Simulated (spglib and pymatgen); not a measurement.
Film: Ba2TmNbO6, Fm-3m (No. 225), a = b = c = 8.4976 Å, α = β = γ = 90.00°.

Substrate: AlN, P6₃mc (No. 186), a = b = 3.1286 Å, c = 5.0170 Å, α = β = 90.00°, γ = 120.00°; face (001).

How well do low-index faces of Ba2TmNbO6 match AlN (001)? Give a small common cell within about 3 % in length and 1 % in angle.

Several could match; the one computed here: lattice matching after Zur and McGill, cells up to 250 Å², about 3 % in length and 1 % in angle, strain as put on the film; geometry alone, chemistry at the interface ignored.

| film face | film meshes | substrate meshes | area (Å²) | side 1 (Å) | side 2 (Å) | angle (°) | strain 1 (%) | strain 2 (%) |
|---|---|---|---|---|---|---|---|---|
| (001) | 5 | 21 | 178.0 | 8.28 | 21.90 | 79.1 | -2.6 | +1.1 |
| (110) | none | – | – | – | – | – | – | – |
| (111) | 7 | 25 | 211.9 | 15.64 | 15.64 | 60.0 | -1.6 | -1.6 |
| (211) | none | – | – | – | – | – | – | – |

AlN: The structure is the DFT-relaxed one (GGA, GGA+U or r2SCAN) of Materials Project entry mp-661.

Structure: Materials Project mp-12642, relaxed with DFT. (spglib and pymatgen; tolerance 0.01 Å.)
